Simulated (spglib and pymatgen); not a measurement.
Total pair distribution g(r) of the ideal crystal, all pairs weighted alike, broadened by a Gaussian of σ = 0.08 Å:

(r (Å), g(r)): (2.1, 0.00); (2.2, 0.01); (2.3, 0.26); (2.4, 1.41); (2.5, 1.63); (2.6, 0.39); (2.7, 0.02); (2.8, 0.02); (2.9, 0.37); (3.0, 1.94); (3.1, 3.20); (3.2, 4.06); (3.3, 3.34); (3.4, 1.22); (3.5, 0.22); (3.6, 0.02); (3.7, 0.08); (3.8, 0.51); (3.9, 0.80); (4.0, 0.99); (4.1, 1.40); (4.2, 1.34); (4.3, 2.15); (4.4, 1.07); (4.5, 0.14); (4.6, 0.19); (4.7, 0.24); (4.8, 0.18); (4.9, 0.68); (5.0, 0.81); (5.1, 0.25); (5.2, 0.56); (5.3, 1.77); (5.4, 2.65); (5.5, 2.14); (5.6, 1.04); (5.7, 0.37); (5.8, 0.68); (5.9, 1.52); (6.0, 1.62)

Q: Which structure gives this pair distribution?
A. SmNiSb2, P4/nmm, origin choice 1 (No. 129), a = b = 4.3707 Å, c = 9.6271 Å, α = β = γ = 90.00°
B. NdNiSb, P6₃/mmc (No. 194), a = b = 4.3403 Å, c = 8.3486 Å, α = β = 90.00°, γ = 120.00°
C. Dy2NiSb4, P-4m2 (No. 115), a = b = 4.3093 Å, c = 9.3346 Å, α = β = γ = 90.00°

A: C, Dy2NiSb4, P-4m2 (No. 115), a = b = 4.3093 Å, c = 9.3346 Å, α = β = γ = 90.00°

Other candidates: NdNiSb, DFT-relaxed, Materials Project mp-1025087; SmNiSb2, DFT-relaxed, Materials Project mp-1079250.

Coordinates from mp-1225313 of the Materials Project (computed, not measured). By spglib and pymatgen, symprec 0.01 Å.
